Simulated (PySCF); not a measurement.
Gas-phase reaction: 3 SnCl₂ + 2 H → 2 SnCl₃ + SnH₂

Energies from PySCF (xtb for GFN2), thermal terms from the rigid-rotor harmonic-oscillator model, ideal gas at 1 bar. † marks an energy on the PBE0/def2-TZVP geometry and frequencies; other levels use their own. MP2 and CCSD(T) freeze the core. Open shells (unrestricted): H (multiplicity 2), SnCl₃ (multiplicity 2); the rest are closed-shell singlets. GFN2 has no spin-polarisation term. Sn: scalar-relativistic def2 core potential, no spin-orbit coupling. SnCl₃, SnH₂: computed as isolated molecules; such fragments, hydroxides, amides, oligomers or adducts are transient or little studied in the gas. MP2 isn't extrapolated to the basis-set limit. CCSD(T) isn't extrapolated to the basis-set limit.

MP2/def2-TZVPP† gives ΔH°(298 K) = -53 kJ.

What do CCSD(T)/def2-SVP†, GFN2-xTB, PBE0/def2-QZVP† give?

CCSD(T)/def2-SVP†: -120 kJ; GFN2-xTB: -121 kJ; PBE0/def2-QZVP†: -94 kJ. For scale, ΔH°(298 K) is -53 kJ at this level, -108 kJ at ωB97M-V/def2-TZVP†, and runs from -136 to -53 kJ over the 17 levels computed.
